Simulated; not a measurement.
Input file for the program: R-wB97M-V/def2-TZVPP on CH4BBrO (SMILES COBBr).

Input for the program:
```yaml
crystal:
  periodic: [false, false, false]
  atoms:
    - {symbol: C, position_ang: [-1.11682492, -0.13100022, 0.11285195]}
    - {symbol: O, position_ang: [0.01560553, 0.69331083, 0.39035380]}
    - {symbol: B, position_ang: [1.29629327, 0.42605695, 0.15519666]}
    - {symbol: Br, position_ang: [1.91247901, -1.23742200, -0.66053577]}
    - {symbol: H, position_ang: [-1.62709654, -0.32914121, 1.05429316]}
    - {symbol: H, position_ang: [-0.82207745, -1.06837593, -0.35575188]}
    - {symbol: H, position_ang: [-1.78132613, 0.42370402, -0.54788367]}
    - {symbol: H, position_ang: [2.12294725, 1.22286757, 0.44712645]}
basis:
  gaussian:
    orbitals: def2-TZVPP
hamiltonian:
  xc: {name: wB97M-V}
scf: {lower_state_search: off}
```

The log:

```
WARN dft: RAYON_NUM_THREADS=1 ignored (pool sized by the plan → 1); use --threads N
Functional definition: wB97M-V
these checks for a lower state are left out or cut short: stability, starts, cluster_reference, orbital_swaps, neighbouring_geometries, increment
integrals: 0.15 GiB planned
1144 factors; their error is unknown
integrals: 0.18 GiB planned
246 factors; integrals over basis functions are off by at most 3.0e-5 eV
mean field: 1.27 GiB planned
mean field evaluation 1: about -73866.6894 eV, gradient 4.0e1 eV
mean field evaluation 2: about -73866.3719 eV, gradient 4.5e1 eV
mean field evaluation 4: about -73869.5762 eV, gradient 1.5e0 eV
mean field evaluation 8: about -73869.8362 eV, gradient 7.7e-2 eV
mean field evaluation 16: about -73869.8362 eV, gradient 3.4e-5 eV
mean field -73869.83618921 eV, -2714.6664091800 hartree, gradient 2.3e-6 eV, S^2 0.000000; 0 other end points of the search recorded, 0 dependent functions left out
reference -73869.83623480 eV, -2714.6664108556 hartree; 29, 29 occupied and 168, 168 virtual orbitals, 1144 factors
Total energy: -73869.83623480 eV, -2714.6664108556 hartree
Checks for a lower state left out: stability, starts, cluster_reference, orbital_swaps, neighbouring_geometries, increment
```

Self-consistency was reached.

Cost: roughly 9 core-seconds.
